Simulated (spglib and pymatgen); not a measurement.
Space group P6₃/mmc (No. 194); a = b = 5.619 Å, c = 9.212 Å, α = β = 90.00°, γ = 120.00°

```json
[
 {"atom": "Hf", "site": "2c", "symmetry": "-6m2", "x": "0.3333", "y": "0.6667", "z": "0.2500"},
 {"atom": "Hf", "site": "2a", "symmetry": "-3m.", "x": "0.0000", "y": "0.0000", "z": "0.0000"},
 {"atom": "Pd", "site": "6h", "symmetry": "mm2", "x": "0.3380", "y": "0.1690", "z": "0.2500"},
 {"atom": "Pd", "site": "6g", "symmetry": ".2/m.", "x": "0.5000", "y": "0.5000", "z": "0.5000"}
]
```

Q: What layers does a cut along (101) meet, and what is the surface unit cell?

A: Surface mesh 5.619 Å × 10.791 Å, angle 105.1°, area 58.54 Å². The stacking repeats (up to a lateral shift) every 4.303 Å. Layers (atoms within 0.1 Å grouped), per mesh:

```json
[
 {"layer": "1", "height (Å)": "0.01", "atoms": "Pd Hf", "gap to next (Å)": "0.37"},
 {"layer": "2", "height (Å)": "0.38", "atoms": "Hf Pd3", "gap to next (Å)": "0.37"},
 {"layer": "3", "height (Å)": "0.75", "atoms": "Hf Pd", "gap to next (Å)": "1.43"},
 {"layer": "4", "height (Å)": "2.18", "atoms": "Pd2", "gap to next (Å)": "0.35"},
 {"layer": "5", "height (Å)": "2.53", "atoms": "Pd3 Hf", "gap to next (Å)": "0.35"},
 {"layer": "6", "height (Å)": "2.88", "atoms": "Pd2", "gap to next (Å)": "1.43"}
]
```

The structure is the DFT-relaxed one (GGA, GGA+U or r2SCAN) of Materials Project entry mp-11453. Worked out with spglib and pymatgen to 0.01 Å.
